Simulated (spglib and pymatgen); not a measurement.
Space group P2₁/c (No. 14); a = 8.335 Å, b = 5.289 Å, c = 13.120 Å, α = 90.00°, β = 124.17°, γ = 90.00°

```tsv
atom	site	symmetry	x	y	z
Pd	2d	-1	0.5000	0.0000	0.5000
Pb	4e	1	0.1639	0.4449	0.1940
Se	4e	1	0.2120	0.4649	0.4758
Cl	4e	1	0.5590	0.4205	0.1906
O	4e	1	0.0614	0.6183	0.3386
O	4e	1	0.3283	0.3011	0.4199
O	4e	1	0.0690	0.2364	0.4769
```

Task: Expand the sites to the full conventional cell.

Result: 26 atoms, in fractional coordinates:

```json
[
 {"atom": "Pd", "x": "0.5000", "y": "0.0000", "z": "0.5000"},
 {"atom": "Pd", "x": "0.5000", "y": "0.5000", "z": "0.0000"},
 {"atom": "Pb", "x": "0.1639", "y": "0.0551", "z": "0.6940"},
 {"atom": "Pb", "x": "0.1639", "y": "0.4449", "z": "0.1940"},
 {"atom": "Pb", "x": "0.8361", "y": "0.5551", "z": "0.8060"},
 {"atom": "Pb", "x": "0.8361", "y": "0.9449", "z": "0.3060"},
 {"atom": "Se", "x": "0.2120", "y": "0.0351", "z": "0.9758"},
 {"atom": "Se", "x": "0.2120", "y": "0.4649", "z": "0.4758"},
 {"atom": "Se", "x": "0.7880", "y": "0.5351", "z": "0.5242"},
 {"atom": "Se", "x": "0.7880", "y": "0.9649", "z": "0.0242"},
 {"atom": "Cl", "x": "0.4410", "y": "0.5795", "z": "0.8094"},
 {"atom": "Cl", "x": "0.4410", "y": "0.9205", "z": "0.3094"},
 {"atom": "Cl", "x": "0.5590", "y": "0.0795", "z": "0.6906"},
 {"atom": "Cl", "x": "0.5590", "y": "0.4205", "z": "0.1906"},
 {"atom": "O", "x": "0.0614", "y": "0.6183", "z": "0.3386"},
 {"atom": "O", "x": "0.0614", "y": "0.8817", "z": "0.8386"},
 {"atom": "O", "x": "0.9386", "y": "0.1183", "z": "0.1614"},
 {"atom": "O", "x": "0.9386", "y": "0.3817", "z": "0.6614"},
 {"atom": "O", "x": "0.3283", "y": "0.1989", "z": "0.9199"},
 {"atom": "O", "x": "0.3283", "y": "0.3011", "z": "0.4199"},
 {"atom": "O", "x": "0.6717", "y": "0.6989", "z": "0.5801"},
 {"atom": "O", "x": "0.6717", "y": "0.8011", "z": "0.0801"},
 {"atom": "O", "x": "0.0690", "y": "0.2364", "z": "0.4769"},
 {"atom": "O", "x": "0.0690", "y": "0.2636", "z": "0.9769"},
 {"atom": "O", "x": "0.9310", "y": "0.7364", "z": "0.0231"},
 {"atom": "O", "x": "0.9310", "y": "0.7636", "z": "0.5231"}
]
```

Coordinates from mp-1194403 of the Materials Project (computed, not measured). Worked out with spglib and pymatgen to 0.01 Å.
